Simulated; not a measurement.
**GaAs1-xPx: energy of mixing**

What does it cost to mix the two end members?

Calculated with an electronic-structure code, r2SCAN, PAW files of the set soft_1, cutoff 600 eV, Fermi–Dirac smearing 0.02 eV, k-mesh 4×4×4, no spin polarisation, no spin-orbit coupling.

Each composition is one ordered cell of the zinc blende structure with 8 sites to fill (x is the share of P on the As sites), chosen so that its near-neighbour pairs are as close to random as the cell allows, with cell and atoms relaxed. The cell at x = 0.125: a = 7.9736 Å, b = 7.9736 Å, c = 7.9736 Å, α = 60.00°, β = 60.00°, γ = 60.00°.

| x | formula | space group | mixing energy for each mixed site (meV) |
| --- | --- | --- | --- |
| 0 | GaAs | F-43m | 0.0 |
| 0.125 | Ga8As7P | F-43m | 7.6 |
| 0.25 | Ga4As3P | Amm2 | 13.4 |
| 0.375 | Ga8As5P3 | R3m | 17.3 |
| 0.5 | Ga2AsP | Ima2 | 17.6 |
| 0.625 | Ga8As3P5 | R3m | 17.5 |
| 0.75 | Ga4AsP3 | Amm2 | 13.8 |
| 1 | GaP | F-43m | 0.0 |

**Question.** Fit the trend and give the value at x = 0.875, a row left out above.

The law is y = (1 − x) y0 + x y1 − b x(1 − x). With w = x(1 − x) and δ the distance of each inner row from the straight line, b = −Σδw/Σw².

| x | w | δ |
| --- | --- | --- |
| 0.125 | 0.1094 | 7.6 |
| 0.25 | 0.1875 | 13.4 |
| 0.375 | 0.2344 | 17.3 |
| 0.5 | 0.2500 | 17.6 |
| 0.625 | 0.2344 | 17.5 |
| 0.75 | 0.1875 | 13.8 |

Σδw = 18.49 and Σw² = 0.2546, so b = −73 meV. At x = 0.875 the law gives 7.9 meV. The run itself gives 8.0 meV, so the estimate misses by 0.1 meV; the fitted rows themselves lie up to 0.6 meV off the law.

The interaction parameter of a regular solution is Ω = −b = 73 meV for each mixed site. It is positive, and Ω/2k_B = 421 K is the top of the miscibility gap in that model, a rough figure that leaves out vibrations, ordering and substrate strain.

One small ordered cell stands for each composition, so a random alloy may differ.

Measured cost of this study's runs, whether or not they are used above (cell relaxation and bands, r2SCAN, 16 atoms, k-mesh 4×4×4, cutoff 600 eV), on shared hosts:

| formula | hardware | wall time |
| --- | --- | --- |
| GaAs | 4 threads of Intel Xeon Platinum 8559C (Emerald Rapids) | 2 min |
| Ga8As7P | 4 threads of Arm Neoverse V2 | 3.1 min |
| Ga4As3P | 4 threads of Arm Neoverse V1 | 7.2 min |
| Ga8As5P3 | 4 threads of Arm Neoverse V1 | 5.6 min |
| Ga2AsP | 4 threads of Arm Neoverse V2 | 5.5 min |
| Ga8As3P5 | 4 threads of Arm Neoverse V1 | 4.9 min |
| Ga4AsP3 | 4 threads of Arm Neoverse V1 | 5.8 min |
| Ga8AsP7 | 4 threads of Arm Neoverse V1 | 2.7 min |
| GaP | 4 threads of Arm Neoverse V1 | 1.7 min |
